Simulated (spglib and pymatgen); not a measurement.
```cif
data_F2Fe2Li2O8S2
_chemical_formula_sum 'Li2 Fe2 S2 O8 F2'
_space_group_name_H-M_alt 'P 1'
_space_group_IT_number 1
_cell_length_a 5.25236
_cell_length_b 5.59647
_cell_length_c 7.40296
_cell_angle_alpha 107.248
_cell_angle_beta 107.292
_cell_angle_gamma 97.066
loop_
_space_group_symop_operation_xyz
  'x, y, z'
loop_
_atom_site_label
_atom_site_type_symbol
_atom_site_fract_x
_atom_site_fract_y
_atom_site_fract_z
_atom_site_occupancy
Li1 Li 0.26365 0.62110 0.78640 1
Li2 Li 0.73635 0.37890 0.21360 1
Fe1 Fe 0.00000 0.00000 0.50000 1
Fe2 Fe 0.00000 0.00000 0.00000 1
S1 S 0.32510 0.63240 0.24460 1
S2 S 0.67490 0.36760 0.75540 1
O1 O 0.59945 0.75290 0.40145 1
O2 O 0.40055 0.24710 0.59855 1
O3 O 0.10600 0.65090 0.33605 1
O4 O 0.89400 0.34910 0.66395 1
O5 O 0.32475 0.35560 0.14870 1
O6 O 0.67525 0.64440 0.85130 1
O7 O 0.27200 0.75510 0.08755 1
O8 O 0.72800 0.24490 0.91245 1
F1 F 0.11725 0.90830 0.75455 1
F2 F 0.88275 0.09170 0.24545 1
```

**Question.** Find the space group, the conventional cell and the occupied Wyckoff positions.

**Answer.** Triclinic, point group -1, Pearson symbol aP16; the primitive cell holds 16 atoms. Sites, in one of the equivalent choices of origin:

Space group P-1 (No. 2); a = 5.252 Å, b = 5.596 Å, c = 7.403 Å, α = 107.25°, β = 107.29°, γ = 97.07°

```csv
atom,site,symmetry,x,y,z
Li,2i,1,0.7364,0.3789,0.2136
Fe,1b,-1,0.0000,0.0000,0.5000
Fe,1a,-1,0.0000,0.0000,0.0000
S,2i,1,0.3251,0.6324,0.2446
O,2i,1,0.4006,0.2471,0.5986
O,2i,1,0.1060,0.6509,0.3361
O,2i,1,0.3247,0.3556,0.1487
O,2i,1,0.2720,0.7551,0.0876
F,2i,1,0.8827,0.0917,0.2455
```

Structure: Materials Project mp-943492, relaxed with DFT. Analysis: spglib and pymatgen, 0.01 Å.
